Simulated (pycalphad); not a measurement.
## Phase fractions of Mg-6.815Cu-0.488Zn (wt.%)

All values are pycalphad results on the COST 507 light-alloy database (1999) (1 atm), not direct measurements. These are 1990s assessments: newer ones move some temperatures and phases. Phase fractions are per mole of atoms. Diffusion is slow at the low end, where real alloys seldom reach equilibrium.

| T (K) | liquid | hcp | CUMG2 | LAVES_C15 |
|---|---|---|---|---|
| 900 | 1.000 | - | - | - |
| 875 | 0.523 | 0.477 | - | - |
| 850 | 0.352 | 0.648 | - | - |
| 825 | 0.268 | 0.732 | - | - |
| 800 | 0.220 | 0.780 | - | - |
| 775 | 0.187 | 0.813 | - | - |
| 750 | 0.052 | 0.892 | 0.056 | - |
| 725 | - | 0.919 | 0.081 | - |
| 700 | - | 0.919 | 0.081 | - |
| 675 | - | 0.919 | 0.081 | - |
| 650 | - | 0.918 | 0.082 | - |
| 625 | - | 0.918 | 0.082 | - |
| 600 | - | 0.918 | 0.082 | - |
| 575 | - | 0.918 | 0.082 | - |
| 550 | - | 0.918 | 0.082 | - |
| 525 | - | 0.918 | 0.081 | 0.001 |
| 500 | - | 0.918 | 0.080 | 0.002 |
| 475 | - | 0.918 | 0.080 | 0.002 |
| 450 | - | 0.918 | 0.079 | 0.003 |
| 425 | - | 0.918 | 0.079 | 0.004 |
| 400 | - | 0.918 | 0.078 | 0.004 |
| 375 | - | 0.918 | 0.078 | 0.004 |
| 350 | - | 0.918 | 0.078 | 0.005 |

Database names, with the compositions (at.%) that they take in these runs: CUMG2: Mg 67 Cu 33; LAVES_C15: Zn 34-36 Mg 33 Cu 30-32.
